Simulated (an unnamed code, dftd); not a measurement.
Reaction: C2H4O2 (SMILES CC(=O)O) → CHO2 (SMILES O=[C]O, doublet) + CH3 (SMILES [CH3], doublet) (the C-C bond breaks)
Each species at its own B3LYP-D3(BJ)/def2-TZVP minimum (unnamed code), one conformer.

Wanted: bond dissociation energy (enthalpy at 298 K, B3LYP-D3(BJ) rigid-rotor harmonic-oscillator terms), in kcal/mol. Open shells are spin-unrestricted; no spin-orbit coupling. Correlated methods leave the cores frozen. Rows without X2C or -DK are non-relativistic. CBS(X,Y): correlation extrapolated as X^-3, Hartree-Fock from the larger set. A bracket is a step between two methods taken in the basis named. The functionals are non-relativistic, so their misses hold any scalar relativity. Double hybrids freeze cores in their MP2 part. '+ core + X2C': CCSD(T) terms for core correlation (cc-pwCVTZ) and scalar relativity (cc-pVTZ-DK).

| level | program | bond dissociation energy (kcal/mol) | difference against the last row |
|---|---|---|---|
| HF/cc-pVTZ | unnamed code | 69.6 | -26.2 |
| r2SCAN-D3(BJ)/def2-TZVPD | unnamed code + dftd3 | 88.8 | -7.0 |
| r2SCAN-D4/def2-TZVPD | unnamed code + dftd4 | 88.7 | -7.1 |
| B3LYP-D4/def2-TZVPD | unnamed code + dftd4 | 90.6 | -5.2 |
| PBE0-D3(BJ)/def2-TZVPD | unnamed code + dftd3 | 93.8 | -2.0 |
| CAM-B3LYP-D3(BJ)/def2-TZVPD | unnamed code + dftd3 | 92.7 | -3.1 |
| wB97X-V/def2-TZVPD | unnamed code | 96.3 | 0.5 |
| B2PLYP-D4/def2-TZVPD | unnamed code + dftd4 | 92.1 | -3.7 |
| B2GP-PLYP-D4/def2-TZVPD | unnamed code + dftd4 | 93.1 | -2.7 |
| MP2/CBS(cc-pVTZ,cc-pVQZ) | unnamed code | 100.0 | 4.2 |
| CCSD(T)/CBS(cc-pVTZ,cc-pVQZ) | unnamed code | 95.8 | 0.0 |
| CCSDT(Q)/cc-pVDZ | unnamed code | 90.4 | -5.4 |
| CCSD(T)/CBS(cc-pVTZ,cc-pVQZ) + [CCSDT(Q) - CCSD(T)]/cc-pVDZ + core + X2C | unnamed code | 95.8 | 0.0 |
